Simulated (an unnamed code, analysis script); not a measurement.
**Stoner picture of VAu4**

Wanted: E(M), the field that holds each moment, and the spin susceptibility of VAu4.

Program: the unnamed code. Level of theory: PBEsol, PAW set soft_1 (files made for PBE). Results are calculated unless marked as measured.

Most raw output is cut from this account.

## 1. The starting structure

Symmetry: I4/m, No. 87, tetragonal system. The conventional cell has a = 6.491 Å, b = 6.491 Å, c = 4.030 Å, α = 90.00°, β = 90.00°, γ = 90.00°. Nearest to V lie 12 Au at 2.86 to 2.90 Å. Au has 9 Au at 2.83 to 2.98 Å and 3 V at 2.86 to 2.90 Å nearest. Farther neighbours are not listed.

The cell comes from the Materials Project, a database of computed structures, and the real compound, where it exists, may take another one.

## 2. Two spin channels first

The work starts on two spin channels, which tell the size of the moments.

File input.yaml:

```yaml
crystal:
  lattice:
    - [-3.2455251747, 3.2455251747, 2.01502802]
    - [3.2455251747, -3.2455251747, 2.01502802]
    - [3.2455251747, 3.2455251747, -2.01502802]
  atoms:
    - { symbol: V, position: [0.0, 0.0, 0.0], spin: 1.5 }
    - { symbol: Au, position: [0.60341642, 0.20474355, 0.80815997] }
    - { symbol: Au, position: [0.39658358, 0.79525645, 0.19184003] }
    - { symbol: Au, position: [0.20474355, 0.39658358, 0.60132713] }
    - { symbol: Au, position: [0.79525645, 0.60341642, 0.39867287] }
magnetization:
  spin_polarized: true
kpoints:
  mp_grid: { grid: [10, 10, 10] }
hamiltonian:
  xc: pbesol
  pseudopotentials: { kind: paw, paw: { folder: soft_1 }, xc_functional: pbe }
scf:
  occupations: { method: fermi_dirac, width: 0.05 }
  max_iter: 120
  convergence: { dr2_threshold: 1.0e-08 }
  lower_state_search: "off"
output:
  write_density: true
  write_potential: true
  elf: true
  volumetric_format: npy
```

Run with:

```
> dft run input.yaml --threads 1 --pin off --max-ram 2560MiB --backend cpu --events-out ev --progress --plain --runs-dir out
```

Wall time 5.9 min (1 thread of Intel Xeon at 2.50GHz (Skylake/Cascade Lake), shared host); peak memory 1 GiB.

Spin moment in the atom's sphere by atom:

```tsv
atom	spin moment in the atom's sphere (μB)
V1	1.80
Au2	0.00
Au3	0.00
Au4	0.00
Au5	0.00
```

Tables count atoms from 1; parts of the log count from 0.

The run ends ferromagnetic, with a net moment of 1.91 μB a cell. With one V atom carrying the moment, parallel order of its images is forced by the cell, not found.

Spin density in the ab plane of the conventional cell at fractional z = 0.000, with atoms of V and Au within 0.2 Å of it.

Ten even steps from '_' (0.0 e/Å³) to '@' (1.9 e/Å³), each cell a mean:
```
##--..__________________________::**
--..______________________________::
____________________________________
____________________________________
____________________________________
____________________________________
____________________________________
____________________________________
____________________________________
____________________________________
____________________________________
____________________________________
____________________________________
____________________________________
____________________________________
..________________________________..
++::____________________________..--
@@++..__________________________--##
```
Columns run along a (6.5 Å), rows up along b (6.5 Å), edges of the conventional cell, whose origin can differ from the input's. Atoms in or near the plane, at fractional coordinates: V at (0.00, 0.00), Au at (0.20, 0.40), Au at (0.80, 0.60), Au at (0.40, 0.80), Au at (0.60, 0.20).

Valence density in the ab plane of the conventional cell at fractional z = 0.000, with atoms of V and Au within 0.2 Å of it. It is the smooth field of the valence electrons, not physical close to the nuclei.

Values in e/Å³, 10 rows by 16 columns, each cell a mean:
```
 8  3  0  0  0  1  2  1  0  0  0  0  0  0  1  6
 0  0  0  0  2  7 11  8  2  0  0  0  0  0  0  0
 0  0  0  0  2  6 10  7  2  0  0  1  2  2  1  0
 0  0  0  0  0  1  1  1  0  0  1  5 11 10  4  1
 0  0  1  2  1  0  0  0  0  0  1  3  8  8  3  1
 0  2  8 11  7  2  0  0  0  0  0  0  1  1  0  0
 0  2  6  9  6  2  0  0  1  2  2  1  0  0  0  0
 0  0  1  1  1  0  0  1  6 11 10  4  1  0  0  0
 1  0  0  0  0  0  0  1  4  8  7  3  0  0  0  1
11  4  0  0  0  0  0  0  0  1  1  0  0  0  2  8
```
Columns run along a (6.5 Å), rows up along b (6.5 Å), edges of the conventional cell, whose origin can differ from the input's. Atoms in or near the plane, at fractional coordinates: V at (0.00, 0.00), Au at (0.20, 0.40), Au at (0.80, 0.60), Au at (0.40, 0.80), Au at (0.60, 0.20).

ELF in the ab plane of the conventional cell at fractional z = 0.000, with atoms of V and Au within 0.2 Å of it. It is the smooth field of the valence electrons, not physical close to the nuclei.

Ten even steps from '_' (0.13) to '@' (0.77), each cell a mean:
```
%%##::__..::::::::..__________..++%%
**--__..--==++++==--..__________::++
..____::--++**##**==::______....__..
______::--++%%@@##==::......::--::..
______..::++**##**==....::--====--::
________..--==++==::..::==++**++==::
________....::::::....::++##@@##++::
......::::............::++##@@##++::
..::======--::..____..::--++**++==..
..--++####++--....__......::----::..
..==**@@@@**--::....::..........____
..==**####++--....::----::....______
..--==++++==::..::==++**==--..______
..::------::....--++%%%%**==::..____
__..::::....__..--**%%@@**==::..____
--..__________..::++****++--::____--
%%++..__________..--====--::..__--##
%%%%==__________............__..**%%
```
Columns run along a (6.5 Å), rows up along b (6.5 Å), edges of the conventional cell, whose origin can differ from the input's. Atoms in or near the plane, at fractional coordinates: V at (0.00, 0.00), Au at (0.20, 0.40), Au at (0.80, 0.60), Au at (0.40, 0.80), Au at (0.60, 0.20).

## 3. The same state on a denser mesh

Levels at the Fermi energy are partly filled, so moments and energy differences can hang on the k-mesh, and the state is solved again on a denser one.

input.yaml, the sections that differ from step 2:

```yaml
crystal:
  lattice:
    - [-3.2455251747, 3.2455251747, 2.01502802]
    - [3.2455251747, -3.2455251747, 2.01502802]
    - [3.2455251747, 3.2455251747, -2.01502802]
  atoms:
    - { symbol: V, position: [0.0, 0.0, 0.0], spin: 1.8 }
    - { symbol: Au, position: [0.60341642, 0.20474355, 0.80815997] }
    - { symbol: Au, position: [0.39658358, 0.79525645, 0.19184003] }
    - { symbol: Au, position: [0.20474355, 0.39658358, 0.60132713] }
    - { symbol: Au, position: [0.79525645, 0.60341642, 0.39867287] }
kpoints:
  mp_grid: { grid: [11, 11, 11] }
basis:
  ecutwfc: 420.0
checkpoint:
  read: start
  write: ck
  compress: false
  write_wavefunctions: false
  write_every: 100000
# magnetization, hamiltonian, scf: as in step 2
# output: removed
```

Run with:

```
> dft run input.yaml --threads 2 --pin off --max-ram 5120MiB --backend cpu --events-out ev --progress --plain --runs-dir out
```

Wall time 99 s (2 threads); peak memory 1.2 GiB.

Spin moment in the atom's sphere by atom:

```tsv
atom	spin moment in the atom's sphere (μB)
V1	1.80
Au2	0.00
Au3	0.00
Au4	0.00
Au5	0.00
```

The run ends ferromagnetic, with a net moment of 1.91 μB a cell, against 1.91 μB on the first mesh.

## 4. Without spin

The state without spin is the zero of E(M).

input.yaml, the sections that differ from step 3:

```yaml
crystal:
  lattice:
    - [-3.2455251747, 3.2455251747, 2.01502802]
    - [3.2455251747, -3.2455251747, 2.01502802]
    - [3.2455251747, 3.2455251747, -2.01502802]
  atoms:
    - { symbol: V, position: [0.0, 0.0, 0.0] }
    - { symbol: Au, position: [0.60341642, 0.20474355, 0.80815997] }
    - { symbol: Au, position: [0.39658358, 0.79525645, 0.19184003] }
    - { symbol: Au, position: [0.20474355, 0.39658358, 0.60132713] }
    - { symbol: Au, position: [0.79525645, 0.60341642, 0.39867287] }
scf:
  occupations: { method: fermi_dirac, width: 0.05 }
  max_iter: 120
  convergence: { dr2_threshold: 1.0e-08 }
# kpoints, hamiltonian, basis: as in step 3
# magnetization: removed
# checkpoint: removed
```

Run with:

```
> dft run input.yaml --threads 1 --pin off --max-ram 2560MiB --backend cpu --events-out ev --progress --plain --runs-dir out
```

Elapsed: 2.1 min, on 1 thread; peak memory 0.75 GiB.

The free collinear run lies 277 meV below it.

## 5. Without spin, levels printed

Changes to input.yaml since step 4:

```diff
@@ -22 +22,3 @@
   ecutwfc: 420.0
+output:
+  eigenvalues: true
```

Run time: 1.9 min. Hardware: 1 thread; peak memory 0.77 GiB.

## 6. Total moment fixed at 0.275 μB

Two Fermi levels, one a spin, hold the total moment exactly, which reaches states that a free run would leave.

Changes to input.yaml since step 5:

```diff
@@ -6,3 +6,3 @@
   atoms:
-    - { symbol: V, position: [0.0, 0.0, 0.0] }
+    - { symbol: V, position: [0.0, 0.0, 0.0], spin: 0.275 }
     - { symbol: Au, position: [0.60341642, 0.20474355, 0.80815997] }
@@ -11,2 +11,6 @@
     - { symbol: Au, position: [0.79525645, 0.60341642, 0.39867287] }
+magnetization:
+  spin_polarized: true
+  initial_magnetization: 0.275
+  spin_locking: { lock_magnetization: hard }
 kpoints:
@@ -20,5 +24,4 @@
   convergence: { dr2_threshold: 1.0e-08 }
+  lower_state_search: "off"
 basis:
   ecutwfc: 420.0
-output:
-  eigenvalues: true
```

Elapsed: 5.1 min, on 1 thread; peak memory 1.2 GiB.

The energy is -27.0 meV from the state without spin, and the largest site carries 0.340 μB.

## 7. Total moment fixed at 0.551 μB

Changes to input.yaml since step 6:

```diff
@@ -6,3 +6,3 @@
   atoms:
-    - { symbol: V, position: [0.0, 0.0, 0.0], spin: 0.275 }
+    - { symbol: V, position: [0.0, 0.0, 0.0], spin: 0.551 }
     - { symbol: Au, position: [0.60341642, 0.20474355, 0.80815997] }
@@ -13,3 +13,3 @@
   spin_polarized: true
-  initial_magnetization: 0.275
+  initial_magnetization: 0.551
   spin_locking: { lock_magnetization: hard }
```

Run time: 4.8 min. Hardware: 1 thread; peak memory 1.2 GiB.

The energy is -64.6 meV from the state without spin, and the largest site carries 0.636 μB.

## 8. Total moment fixed at 1.377 μB

Changes to input.yaml since step 7:

```diff
@@ -6,3 +6,3 @@
   atoms:
-    - { symbol: V, position: [0.0, 0.0, 0.0], spin: 0.551 }
+    - { symbol: V, position: [0.0, 0.0, 0.0], spin: 1.377 }
     - { symbol: Au, position: [0.60341642, 0.20474355, 0.80815997] }
@@ -13,3 +13,3 @@
   spin_polarized: true
-  initial_magnetization: 0.551
+  initial_magnetization: 1.377
   spin_locking: { lock_magnetization: hard }
```

Elapsed: 4.6 min, on 1 thread; peak memory 1.2 GiB.

The energy is -232 meV from the state without spin, and the largest site carries 1.43 μB.

## 9. Total moment fixed at 2.478 μB

Changes to input.yaml since step 8:

```diff
@@ -6,3 +6,3 @@
   atoms:
-    - { symbol: V, position: [0.0, 0.0, 0.0], spin: 1.377 }
+    - { symbol: V, position: [0.0, 0.0, 0.0], spin: 2.478 }
     - { symbol: Au, position: [0.60341642, 0.20474355, 0.80815997] }
@@ -13,3 +13,3 @@
   spin_polarized: true
-  initial_magnetization: 1.377
+  initial_magnetization: 2.478
   spin_locking: { lock_magnetization: hard }
```

Elapsed: 4.1 min, on 1 thread; peak memory 1.2 GiB.

The energy is -224 meV from the state without spin, and the largest site carries 2.13 μB.

5 more runs differ from these in the same keys alone and are tabled below.

## 10. No field, tight threshold

A field gives a second route to the same curve. A thousand tesla shift each spin by 58 meV, and the threshold is tightened so that small induced moments are resolved.

Changes to input.yaml since step 9:

```diff
@@ -6,3 +6,3 @@
   atoms:
-    - { symbol: V, position: [0.0, 0.0, 0.0], spin: 2.478 }
+    - { symbol: V, position: [0.0, 0.0, 0.0], spin: 1.8 }
     - { symbol: Au, position: [0.60341642, 0.20474355, 0.80815997] }
@@ -13,4 +13,2 @@
   spin_polarized: true
-  initial_magnetization: 2.478
-  spin_locking: { lock_magnetization: hard }
 kpoints:
@@ -23,3 +21,3 @@
   max_iter: 120
-  convergence: { dr2_threshold: 1.0e-08 }
+  convergence: { dr2_threshold: 1.0e-10 }
   lower_state_search: "off"
```

Run time: 5.1 min. Hardware: 1 thread; peak memory 1.2 GiB.

The net moment is 1.91 μB a cell.

## 11. Field of 1500 T

Changes to input.yaml since step 10:

```diff
@@ -13,2 +13,3 @@
   spin_polarized: true
+  magnetic_field: 1500.0
 kpoints:
```

The job ended after 4.9 min (1 thread; peak memory 1.2 GiB).

The net moment is 2.15 μB a cell.

2 more runs differ from these in the same keys alone and are tabled below.

## 12. E(M) and M(B)

Energy less the state without spin against total moment:

```tsv
total moment (μB/cell)	energy less the state without spin (meV/cell)
0.000	0
0.275	-27.0
0.551	-64.6
0.826	-116
1.101	-177
1.377	-232
1.652	-266
1.927	-277
2.203	-261
2.478	-224
```

The field that holds a moment is half the difference of the two Fermi levels over μB.

Field that holds the moment against total moment:

```tsv
total moment (μB/cell)	field that holds the moment (T)
0.275	-1851
0.551	-2832
0.826	-3590
1.101	-3884
1.377	-2878
1.652	-1447
1.927	134
2.203	1753
2.478	2999
```

Site moments:

```tsv
total (μB)	V no. 1 (μB)	Au no. 2 (μB)	Au no. 3 (μB)	Au no. 4 (μB)	Au no. 5 (μB)
0.275	0.3401	-0.0131	-0.0131	-0.0131	-0.0131
0.551	0.6357	-0.0184	-0.0184	-0.0184	-0.0184
0.826	0.9181	-0.0218	-0.0218	-0.0218	-0.0218
1.101	1.184	-0.0227	-0.0227	-0.0227	-0.0227
1.377	1.426	-0.0196	-0.0196	-0.0196	-0.0196
1.652	1.631	-0.0115	-0.0115	-0.0115	-0.0115
1.927	1.815	-4.00e-4	-4.00e-4	-4.00e-4	-4.00e-4
2.203	1.982	0.0129	0.0129	0.0129	0.0129
2.478	2.129	0.0288	0.0288	0.0288	0.0288
```

The total moment by field:

```tsv
field (T)	total moment (μB/cell)
0	1.91
300	1.95
600	2.00
1500	2.15
```

The curve is far from quadratic already at the first moment, so no Stoner or Landau analysis is made.

## 13. Summary of results

```yaml
state_of_the_free_run: ferromagnetic
net_moment_of_the_free_run: 1.91 μB
energy_of_the_free_run_from_the_state_without_spin: -277 meV a cell
lowest_of_the_fixed_moments_tried: M = 1.927 μB, -277 meV
dm_db_between_0_and_300_t: 0.153 μB a cell per 1000 T
```

**Reading.** At this level the system is magnetic: the free run keeps 1.80 μB on the largest site. No other order was typed. Among the fixed moments, E(M) falls 277 meV below the state without spin and is lowest near 1.927 μB on this grid. The field acts on spins alone. The 13 fixed-moment and field runs took 59 min of wall time, added up. Energies are free energies at a smearing of 0.05 eV, and with partly filled levels differences shift, at times strongly, as the smearing goes to zero. In doubt: the program's search for lower states was switched off, so a lower magnetic state than those reached may exist.

[Logs and program files are shortened in this print: banners, set-up blocks, solver, clock and traceback lines can be left out without a mark of their own.]

[Logs are printed without paths, hosts, clocks, repeated set-up lines and the standing remarks that a program may print on its own settings, such as how far it seeks lower states.]

[Hosts, paths, dates, database ids (printed as entryN), source tags and the programs' standing remarks are cut or masked in the printed files.]
